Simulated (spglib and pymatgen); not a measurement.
Space group P-62m (No. 189); a = b = 7.1979 Å, c = 4.3787 Å, α = β = 90.00°, γ = 120.00°

```
atom  site  symmetry       x       y       z
----  ----  --------  ------  ------  ------
Dy      3g       m2m  0.4236  0.4236  0.5000
Cd      3f       m2m  0.0000  0.2492  0.0000
Ga      2c      -6..  0.3333  0.6667  0.0000
Ga      1b      -62m  0.0000  0.0000  0.5000
```

How many optical modes are there at Γ, of which symmetry, and which show in IR and Raman spectra?

Point group -6m2, 9 atoms in the primitive cell, 27 modes. Γ = 2A1' + 2A2' + 7E' + A1'' + 4A2'' + 2E''. Acoustic: E' + A2''. IR active: 6E' + 3A2''. Raman active: 2A1' + 6E' + 2E''. Silent: 2A2' + A1''. (Labels as in phonopy's character tables, standard setting.)

Which tensor components does the point group allow?


| Item | Value |
|---|---|
| Point group | -6m2 |
| Centre of inversion | no |
| Chiral (Sohncke) group | no |
| Spontaneous polarisation | forbidden |
| Dielectric tensor | 2 independent; non-zero ε11, ε22, ε33 |
| Piezoelectric tensor | 1 independent; non-zero d11, d12, d26 |
| Elastic tensor | 5 independent; non-zero C11, C12, C13, C22, C23, C33, C44, C55, C66 |

(Cartesian frame: a along x, b in the xy plane; Voigt indices.)

Coordinates from mp-1079242 of the Materials Project (computed, not measured). Analysis: spglib and pymatgen, 0.01 Å.
